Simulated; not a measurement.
A set of cells, compared by their band gap.

Cell A: B (R-3m), 12 atoms in the cell, k-point mesh 8×8×8 on the run's own vectors.
```
CELL_PARAMETERS angstrom
     -2.44932     4.24234     0.00000
     -4.89863     0.00000     0.00000
     -2.44932     1.41411     4.18209
ATOMIC_POSITIONS crystal
  B  0.65407 0.01028 0.32537
  B  0.34593 0.98972 0.67463
  B  0.01028 0.01028 0.32537
  B  0.98972 0.98972 0.67463
  B  0.01028 0.65407 0.32537
  B  0.98972 0.34593 0.67463
  B  0.63062 0.22103 0.92732
  B  0.36938 0.77897 0.07268
  B  0.22103 0.22103 0.92732
  B  0.77897 0.77897 0.07268
  B  0.22103 0.63062 0.92732
  B  0.77897 0.36938 0.07268
```

Cell B: B (Pnnm), 28 atoms in the cell; this is a cell whose start was taken from, or built on, an entry of a structure database, and that this text hasn't matched to a measured one, k-point mesh 7×6×5 on the run's own vectors.
```yaml
crystal:
  lattice:
    - [5.04038, 0.00000, 0.00000]
    - [0.00000, 5.60821, 0.00000]
    - [0.00000, 0.00000, 6.92376]
  atoms:
    - { symbol: B, position: [0.65280, 0.90736, 0.29099] }
    - { symbol: B, position: [0.34720, 0.09264, 0.70901] }
    - { symbol: B, position: [0.34720, 0.09264, 0.29099] }
    - { symbol: B, position: [0.65280, 0.90736, 0.70901] }
    - { symbol: B, position: [0.15280, 0.59264, 0.20901] }
    - { symbol: B, position: [0.84720, 0.40736, 0.79099] }
    - { symbol: B, position: [0.84720, 0.40736, 0.20901] }
    - { symbol: B, position: [0.15280, 0.59264, 0.79099] }
    - { symbol: B, position: [0.14795, 0.77125, 0.00000] }
    - { symbol: B, position: [0.85205, 0.22875, 0.00000] }
    - { symbol: B, position: [0.64795, 0.72875, 0.50000] }
    - { symbol: B, position: [0.35205, 0.27125, 0.50000] }
    - { symbol: B, position: [0.83564, 0.99189, 0.50000] }
    - { symbol: B, position: [0.16436, 0.00811, 0.50000] }
    - { symbol: B, position: [0.33564, 0.50811, 0.00000] }
    - { symbol: B, position: [0.66436, 0.49189, 0.00000] }
    - { symbol: B, position: [0.33939, 0.78108, 0.37436] }
    - { symbol: B, position: [0.66061, 0.21892, 0.62564] }
    - { symbol: B, position: [0.66061, 0.21892, 0.37436] }
    - { symbol: B, position: [0.33939, 0.78108, 0.62564] }
    - { symbol: B, position: [0.83939, 0.71892, 0.12564] }
    - { symbol: B, position: [0.16061, 0.28108, 0.87436] }
    - { symbol: B, position: [0.16061, 0.28108, 0.12564] }
    - { symbol: B, position: [0.83939, 0.71892, 0.87436] }
    - { symbol: B, position: [0.17014, 0.52069, 0.50000] }
    - { symbol: B, position: [0.82986, 0.47931, 0.50000] }
    - { symbol: B, position: [0.67014, 0.97931, 0.00000] }
    - { symbol: B, position: [0.32986, 0.02069, 0.00000] }
```

Cell C: B (P4₂/nnm), 50 atoms in the cell; this is a cell whose start was taken from, or built on, an entry of a structure database, and that this text hasn't matched to a measured one, k-point mesh 4×4×7 on the run's own vectors.
```yaml
crystal:
  lattice:
    - [8.84254, 0.00000, 0.00000]
    - [0.00000, 8.84254, 0.00000]
    - [0.00000, 0.00000, 4.94713]
  atoms:
    - { symbol: B, position: [0.32975, 0.08630, 0.40447] }
    - { symbol: B, position: [0.41370, 0.82975, 0.90447] }
    - { symbol: B, position: [0.67025, 0.91370, 0.40447] }
    - { symbol: B, position: [0.58630, 0.17025, 0.90447] }
    - { symbol: B, position: [0.32975, 0.91370, 0.59553] }
    - { symbol: B, position: [0.41370, 0.17025, 0.09553] }
    - { symbol: B, position: [0.67025, 0.08630, 0.59553] }
    - { symbol: B, position: [0.58630, 0.82975, 0.09553] }
    - { symbol: B, position: [0.17025, 0.41370, 0.09553] }
    - { symbol: B, position: [0.08630, 0.67025, 0.59553] }
    - { symbol: B, position: [0.82975, 0.58630, 0.09553] }
    - { symbol: B, position: [0.91370, 0.32975, 0.59553] }
    - { symbol: B, position: [0.17025, 0.58630, 0.90447] }
    - { symbol: B, position: [0.08630, 0.32975, 0.40447] }
    - { symbol: B, position: [0.82975, 0.41370, 0.90447] }
    - { symbol: B, position: [0.91370, 0.67025, 0.40447] }
    - { symbol: B, position: [0.22816, 0.08277, 0.08902] }
    - { symbol: B, position: [0.41723, 0.72816, 0.58902] }
    - { symbol: B, position: [0.77184, 0.91723, 0.08902] }
    - { symbol: B, position: [0.58277, 0.27184, 0.58902] }
    - { symbol: B, position: [0.22816, 0.91723, 0.91098] }
    - { symbol: B, position: [0.41723, 0.27184, 0.41098] }
    - { symbol: B, position: [0.77184, 0.08277, 0.91098] }
    - { symbol: B, position: [0.58277, 0.72816, 0.41098] }
    - { symbol: B, position: [0.27184, 0.41723, 0.41098] }
    - { symbol: B, position: [0.08277, 0.77184, 0.91098] }
    - { symbol: B, position: [0.72816, 0.58277, 0.41098] }
    - { symbol: B, position: [0.91723, 0.22816, 0.91098] }
    - { symbol: B, position: [0.27184, 0.58277, 0.58902] }
    - { symbol: B, position: [0.08277, 0.22816, 0.08902] }
    - { symbol: B, position: [0.72816, 0.41723, 0.58902] }
    - { symbol: B, position: [0.91723, 0.77184, 0.08902] }
    - { symbol: B, position: [0.12877, 0.12877, 0.39222] }
    - { symbol: B, position: [0.37123, 0.62877, 0.89222] }
    - { symbol: B, position: [0.87123, 0.87123, 0.39222] }
    - { symbol: B, position: [0.62877, 0.37123, 0.89222] }
    - { symbol: B, position: [0.12877, 0.87123, 0.60778] }
    - { symbol: B, position: [0.37123, 0.37123, 0.10778] }
    - { symbol: B, position: [0.87123, 0.12877, 0.60778] }
    - { symbol: B, position: [0.62877, 0.62877, 0.10778] }
    - { symbol: B, position: [0.24590, 0.24590, 0.57646] }
    - { symbol: B, position: [0.25410, 0.74590, 0.07646] }
    - { symbol: B, position: [0.75410, 0.75410, 0.57646] }
    - { symbol: B, position: [0.74590, 0.25410, 0.07646] }
    - { symbol: B, position: [0.24590, 0.75410, 0.42354] }
    - { symbol: B, position: [0.25410, 0.25410, 0.92354] }
    - { symbol: B, position: [0.75410, 0.24590, 0.42354] }
    - { symbol: B, position: [0.74590, 0.74590, 0.92354] }
    - { symbol: B, position: [0.00000, 0.00000, 0.50000] }
    - { symbol: B, position: [0.50000, 0.50000, 0.00000] }
```

Plane-wave PAW calculations with the program, its default PAW set, cutoff 500 eV. The structures are at rest with PBE; other levels are single points on them. Neutral cells; Fermi-Dirac smearing of at most 0.05 eV in the solids, energies taken to zero width. The lattices are those relaxed with PBE, so at other levels the solids can be strained. Larger cells are relaxed from a start prepared with the learned potential CHGNet, on a coarser mesh till forces fall under 0.03 eV/Å, which some starts already meet. No structure search was made; lower ones may exist. A dispersion term ran beside these levels; it doesn't touch the electrons. Gaps are highest filled to lowest empty Kohn-Sham level on the run's k-point mesh, states of defects and surfaces included; edges off the mesh make the true gap smaller, and under 0.08 eV counts as none; a gap is called direct where the least direct separation is within 0.02 eV of it.

Task: What does r2SCAN give for the band gap of each cell (eV)?

Result: 
```json
[
 {"cell": "A", "r2SCAN": "1.56 (indirect)"},
 {"cell": "B", "r2SCAN": "1.71"},
 {"cell": "C", "r2SCAN": "none"}
]
```

With r2SCAN the value is lowest for C and highest for B.
